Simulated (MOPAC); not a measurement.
Input for MOPAC: PM6 on CH3F (SMILES CF).

```
PM6 1SCF PRECISE CHARGE=0 THREADS=1
CH3F

C     -0.30504169 1    -0.30713043 1    -0.56976511 1
F      0.73225846 1    -0.82943824 1     0.19929943 1
H      0.12062336 1     0.35548062 1    -1.32397518 1
H     -0.83414113 1    -1.13267486 1    -1.04687369 1
H     -0.97736968 1     0.24623938 1     0.08610074 1
```

Output:

```
*******************************************************************************
 **                                                                           **
 **                              MOPAC v23.2.5                                **
 **                                                                           **
 *******************************************************************************
 ** MOPAC's Digital Object Identifier: https://doi.org/10.5281/zenodo.6511958 **
 **                                                                           **
 ** Please cite the open-source release paper for use of this MOPAC version:  **
 ** J. E. Moussa and J. J. P. Stewart (2026)                                  **
 ** MOPAC: An open-source semiempirical molecular orbital program             **
 ** J. Open Source Softw., 11(119), 8025, https://doi.org/10.21105/joss.08025 **
 *******************************************************************************

                              PM6 CALCULATION RESULTS

 *******************************************************************************
 *  PM6        - The PM6 Hamiltonian to be used
 *
 *
 *
 *                 CHARGE ON SYSTEM = 0
 *
 *
 *
 *  PRECISE    - TIGHTER CRITERIA TO BE USED
 *  1SCF       - DO 1 SCF AND THEN STOP
 *  THREADS=1  - MULTI-THREADING NOT USED
 *  T=         - A TIME OF 172800.0 SECONDS REQUESTED
 *  DUMP=N     - RESTART FILE WRITTEN EVERY 7200.0 SECONDS REQUESTED
 *******************************************************************************
PM6 1SCF PRECISE CHARGE=0 THREADS=1
 CH3F

   ATOM   CHEMICAL          X               Y               Z
  NUMBER   SYMBOL      (ANGSTROMS)     (ANGSTROMS)     (ANGSTROMS)

     1       C         -0.30504169  *  -0.30713043  *  -0.56976511  *
     2       F          0.73225846  *  -0.82943824  *   0.19929943  *
     3       H          0.12062336  *   0.35548062  *  -1.32397518  *
     4       H         -0.83414113  *  -1.13267486  *  -1.04687369  *
     5       H         -0.97736968  *   0.24623938  *   0.08610074  *



          CARTESIAN COORDINATES

    NO.       ATOM           X           Y           Z

     1         C         -0.3050     -0.3071     -0.5698
     2         F          0.7323     -0.8294      0.1993
     3         H          0.1206      0.3555     -1.3240
     4         H         -0.8341     -1.1327     -1.0469
     5         H         -0.9774      0.2462      0.0861

 General Reference for PM6:
 "Optimization of Parameters for Semiempirical Methods V: Modification of NDDO Approximations
 and Application to 70 Elements", J. J. P. Stewart, J. Mol. Mod., 13, 1173-1213 (2007)
 URL: https://link.springer.com/article/10.1007/s00894-007-0233-4

           Empirical Formula: C H3 F  =     5 atoms



      MOLECULAR POINT GROUP   :   C3v


      RHF CALCULATION, NO. OF DOUBLY OCCUPIED LEVELS = 7


 -------------------------------------------------------------------------------
 PM6 1SCF PRECISE CHARGE=0 THREADS=1
 CH3F



     1SCF WAS SPECIFIED, SO BFGS WAS NOT USED
     SCF FIELD WAS ACHIEVED


                              PM6 CALCULATION
                                                       MOPAC v23.2.5 Linux




          FINAL HEAT OF FORMATION =        -53.24008 KCAL/MOL =    -222.75651 KJ/MOL


          COSMO AREA              =         63.91 SQUARE ANGSTROMS
          COSMO VOLUME            =         45.26 CUBIC ANGSTROMS

          IONIZATION POTENTIAL    =         13.351942 EV
          HOMO LUMO ENERGIES (EV) =        -13.352  2.999
          NO. OF FILLED LEVELS    =          7
          MOLECULAR WEIGHT        =         34.0331         POINT GROUP:  C3v

          MOLECULAR DIMENSIONS (Angstroms)

            Atom       Atom       Distance
            H     4    F     2     2.02448
            H     3    H     5     1.79048
            H     3    F     2     1.33244


          SCF CALCULATIONS        =          1





   ATOM   CHEMICAL          X               Y               Z
  NUMBER   SYMBOL      (ANGSTROMS)     (ANGSTROMS)     (ANGSTROMS)

     1       C         -0.30504169  *  -0.30713043  *  -0.56976511  *
     2       F          0.73225846  *  -0.82943824  *   0.19929943  *
     3       H          0.12062336  *   0.35548062  *  -1.32397518  *
     4       H         -0.83414113  *  -1.13267486  *  -1.04687369  *
     5       H         -0.97736968  *   0.24623938  *   0.08610074  *

                             CARTESIAN COORDINATES

   1    C       -0.305041690    -0.307130430    -0.569765110
   2    F        0.732258460    -0.829438240     0.199299430
   3    H        0.120623360     0.355480620    -1.323975180
   4    H       -0.834141130    -1.132674860    -1.046873690
   5    H       -0.977369680     0.246239380     0.086100740


           Empirical Formula: C H3 F  =     5 atoms



      MOLECULAR POINT GROUP   :   C3v


                  EIGENVALUES
 -41.00296 -25.07141 -16.92622 -16.92363 -15.64839 -13.35547 -13.35194   2.99855
   5.23745   5.24132   5.73594


              NET ATOMIC CHARGES AND DIPOLE CONTRIBUTIONS

  ATOM NO.   TYPE          CHARGE      No. of ELECS.   s-Pop       p-Pop
    1          C          -0.257368        4.2574     1.11849     3.13888
    2          F          -0.169531        7.1695     1.97466     5.19487
    3          H           0.142302        0.8577     0.85770
    4          H           0.142296        0.8577     0.85770
    5          H           0.142300        0.8577     0.85770
 DIPOLE           X         Y         Z       TOTAL
 POINT-CHG.    -1.375     0.692    -1.020     1.846
 HYBRID         0.113    -0.057     0.083     0.152
 SUM           -1.262     0.635    -0.936     1.695


          ATOMIC ORBITAL ELECTRON POPULATIONS

     Atom    s        px        py        pz
    1  C   1.11849   0.97614   1.10742   1.05532
    2  F   1.97466   1.55743   1.88351   1.75393
    3  H   0.85770
    4  H   0.85770
    5  H   0.85770

 **********************
 *                    *
 * JOB ENDED NORMALLY *
 *                    *
 **********************




 == MOPAC DONE ==
```

The run finished.

Cost: very roughly 0.03 core-seconds.
